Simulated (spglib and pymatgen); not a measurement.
Space group P6₃/mmc (No. 194); a = b = 4.019 Å, c = 14.196 Å, α = β = 90.00°, γ = 120.00°

| atom | site | symmetry | x | y | z |
|---|---|---|---|---|---|
| Sr | 2b | -6m2 | 0.0000 | 0.0000 | 0.2500 |
| Ni | 2a | -3m. | 0.0000 | 0.0000 | 0.0000 |
| Ni | 4f | 3m. | 0.3333 | 0.6667 | 0.0724 |
| Ge | 4f | 3m. | 0.6667 | 0.3333 | 0.0941 |

What layers does a cut along (101) meet, and what is the surface unit cell?

Surface mesh 4.019 Å × 14.754 Å, angle 97.8°, area 58.74 Å². The stacking repeats (up to a lateral shift) every 3.380 Å. Layers (atoms within 0.1 Å grouped), per mesh:

```
layer  height (Å)     atoms  gap to next (Å)
-----  ----------  --------  ---------------
1            0.00        Ge             0.25
2            0.25        Ni             0.25
3            0.49        Ge             0.58
4            1.07  Ni Ge Sr             0.55
5            1.62        Ni             0.32
6            1.94        Ni             0.32
7            2.25        Ni             0.55
8            2.81  Sr Ge Ni             0.58
```

The structure is the DFT-relaxed one (GGA, GGA+U or r2SCAN) of Materials Project entry mp-12521. (spglib and pymatgen; tolerance 0.01 Å.)
